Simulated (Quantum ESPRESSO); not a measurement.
LiTl₂GaF₆, space group Fm-3m (No. 225):

```
CELL_PARAMETERS angstrom
      0.00000     4.18525     4.18525
      4.18525     0.00000     4.18525
      4.18525     4.18525     0.00000
ATOMIC_POSITIONS crystal
  Li 0.00000 0.00000 0.00000
  Tl 0.25000 0.25000 0.25000
  Tl 0.75000 0.75000 0.75000
  Ga 0.50000 0.50000 0.50000
  F  0.26714 0.73286 0.73286
  F  0.73286 0.26714 0.26714
  F  0.73286 0.26714 0.73286
  F  0.26714 0.73286 0.26714
  F  0.73286 0.73286 0.26714
  F  0.26714 0.26714 0.73286
```
Geometry: a computed entry of the Materials Project; it was not checked against measured cells. It is LiTl2GaF6 in Fm-3m; whether this form has been observed was not checked. Stability against distortions was not tested.

```csv
site,Wyckoff letter,site symmetry
Li,a,m-3m
Tl,c,-43m
Ga,b,m-3m
F,e,4mm
```

Cores are frozen. Against all-electron runs on small test molecules, this scheme's |Vzz| missed by −6 to +4 % (−29 % in KF) on F.

### Question
Where does symmetry force the field gradient to vanish or to be axial, and what does the PAW reconstruction of the field gradient on a scalar-relativistic PBE ground state (a modified build of Quantum ESPRESSO, JTH datasets) give?

### Answer
```
site                                by symmetry  Vzz (a.u.)   η_Q
----  -----------------------------------------  ----------  ----
Li                        vanishes (cubic site)           0     –
Tl                        vanishes (cubic site)           0     –
Ga                        vanishes (cubic site)           0     –
F     axial, η = 0 (an axis of order 3 or more)       1.004  0.00
```
